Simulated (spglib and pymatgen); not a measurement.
A powder of BaSr(FeO2)4 is trigonal.

Simulated powder pattern, Co Kα, λ = 1.79026 Å (kinematic, ideal powder, no thermal factors, no anomalous dispersion; the 18 strongest lines at most, above 1 %, up to 2θ = 90°):

```
2θ (°)  I/Imax (%)
------  ----------
12.53           11
21.41          8.8
33.30          100
37.54           69
39.72           13
44.21          2.2
45.75          2.6
51.04           30
51.74           12
56.62          2.4
65.06           29
65.66           26
67.74           20
78.58          5.1
80.11          7.7
82.18          2.0
85.74          5.9
89.57           13
```

Question: Index the lines and give the lattice centring and cell parameters.

Answer: Centring P, a = b = 5.5641 Å, c = 8.2057 Å, α = β = 90.00°, γ = 120.00°. Lines: 12.53° (0001), 21.41° (1 0 -1 0), 33.30° (1 0 -1 2), 37.54° (1 1 -2 0), 39.72° (2 -1 -1 1)+(1 1 -2 1), 44.21° (1 0 -1 3), 45.75° (1 1 -2 2)+(2 -1 -1 2), 51.04° (2 0 -2 2), 51.74° (0004), 56.62° (1 0 -1 4), 65.06° (3 -1 -2 2)+(2 1 -3 2), 65.66° (2 -1 -1 4)+(1 1 -2 4), 67.74° (3 0 -3 0), 78.58° (2 -1 -1 5)+(1 1 -2 5), 80.11° (2 2 -4 0), 82.18° (2 1 -3 4)+(3 -1 -2 4), 85.74° (1 0 -1 6), 89.57° (3 1 -4 2)+(4 -1 -3 2). The structure behind the pattern has space group P-31m (No. 162); the lines alone need not fix it.

Coordinates from mp-22427 of the Materials Project (computed, not measured). Worked out with spglib and pymatgen to 0.01 Å.
